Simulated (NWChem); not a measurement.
# CH4O4Si; SMILES O[Si]1(O)OCO1

```xyz
10

O     -1.3433    -1.3056     0.0016
Si    -0.0108    -0.3682    -0.0001
O      1.2589    -1.4039    -0.0019
O      0.0069     0.9023     1.0987
C     -0.0188     1.8015     0.0000
O      0.0022     0.9023    -1.0988
H     -1.2048    -2.2571     0.0038
H      2.1433    -1.0262    -0.0005
H      0.8695     2.4591    -0.0018
H     -0.9411     2.4094     0.0020
```
Atoms are numbered in this order, from 1.

Results from NWChem. All runs use the structure optimised with PBE0/def2-SVP. Level SCAN/def2-SVP: energy and gradient on several grids; changes count from the extra-fine grid, which is no exact limit either.

```
grid     size of the energy change (μHa)  largest change of a gradient component (μHa/bohr)  time, medium = 1 (rough)
-------  -------------------------------  -------------------------------------------------  ------------------------
xcoarse                            30000                                               6000                   about 1
coarse                              4000                                               1000                   about 1
medium                             10000                                                800                   about 1
fine                                 600                                                600                   about 1
xfine                               < 10                                               < 30                         3
```
